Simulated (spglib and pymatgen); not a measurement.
```xyz
10
Lattice="4.4113 0.0000 0.0000 -2.2057 3.8203 0.0000 0.0000 0.0000 8.5663" Properties=species:S:1:pos:R:3 pbc="T T T"
Pr     0.0000     0.0000     4.2832
Pr     0.0000     0.0000     0.0000
Ni     0.0000     2.5469     6.4247
Ni     2.2057     1.2734     2.1416
Sn     2.2057     1.2734     6.4247
Sn     0.0000     2.5469     2.1416
H      2.2057     1.2734     3.7389
H      0.0000     2.5469     4.8274
H      0.0000     2.5469     8.0221
H      2.2057     1.2734     0.5442
```

Task: Reduce this cell to its standard setting and name the space group.

Result: Hexagonal, point group 6/mmm, Pearson symbol hP10; the primitive cell holds 10 atoms. Sites, in one of the equivalent choices of origin:

Space group P6₃/mmc (No. 194); a = 4.4113 Å, b = 4.4113 Å, c = 8.5663 Å, α = 90.00°, β = 90.00°, γ = 120.00°

| atom | site | symmetry | x | y | z |
|---|---|---|---|---|---|
| Pr | 2a | -3m. | 0.0000 | 0.0000 | 0.0000 |
| Ni | 2d | -6m2 | 0.6667 | 0.3333 | 0.2500 |
| Sn | 2c | -6m2 | 0.3333 | 0.6667 | 0.2500 |
| H | 4f | 3m. | 0.6667 | 0.3333 | 0.0635 |

Coordinates from mp-510581 of the Materials Project (computed, not measured). Analysis: spglib and pymatgen, 0.01 Å.
